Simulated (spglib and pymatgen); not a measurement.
Space group C2/c (No. 15); a = 7.915 Å, b = 8.894 Å, c = 7.696 Å, α = γ = 90.00°, β = 97.99°

```json
[
 {"atom": "Hg", "site": "8f", "symmetry": "1", "x": "0.2254", "y": "0.3640", "z": "0.1692"},
 {"atom": "P", "site": "8f", "symmetry": "1", "x": "0.1162", "y": "0.0571", "z": "0.4728"},
 {"atom": "P", "site": "4e", "symmetry": "2", "x": "0.0000", "y": "0.1936", "z": "0.2500"},
 {"atom": "Cl", "site": "4e", "symmetry": "2", "x": "0.0000", "y": "0.6279", "z": "0.2500"}
]
```

Problem. List all atoms of the conventional cell.

Solution. 24 atoms, in fractional coordinates:

| atom | x | y | z |
|---|---|---|---|
| Hg | 0.2254 | 0.3640 | 0.1692 |
| Hg | 0.2254 | 0.6360 | 0.6692 |
| Hg | 0.2746 | 0.1360 | 0.8308 |
| Hg | 0.2746 | 0.8640 | 0.3308 |
| Hg | 0.7254 | 0.1360 | 0.6692 |
| Hg | 0.7254 | 0.8640 | 0.1692 |
| Hg | 0.7746 | 0.3640 | 0.3308 |
| Hg | 0.7746 | 0.6360 | 0.8308 |
| P | 0.1162 | 0.0571 | 0.4728 |
| P | 0.1162 | 0.9429 | 0.9728 |
| P | 0.3838 | 0.4429 | 0.5272 |
| P | 0.3838 | 0.5571 | 0.0272 |
| P | 0.6162 | 0.4429 | 0.9728 |
| P | 0.6162 | 0.5571 | 0.4728 |
| P | 0.8838 | 0.0571 | 0.0272 |
| P | 0.8838 | 0.9429 | 0.5272 |
| P | 0.0000 | 0.1936 | 0.2500 |
| P | 0.0000 | 0.8064 | 0.7500 |
| P | 0.5000 | 0.3064 | 0.7500 |
| P | 0.5000 | 0.6936 | 0.2500 |
| Cl | 0.0000 | 0.3721 | 0.7500 |
| Cl | 0.0000 | 0.6279 | 0.2500 |
| Cl | 0.5000 | 0.1279 | 0.2500 |
| Cl | 0.5000 | 0.8721 | 0.7500 |

Structure: Materials Project mp-28875, relaxed with DFT. By spglib and pymatgen, symprec 0.01 Å.
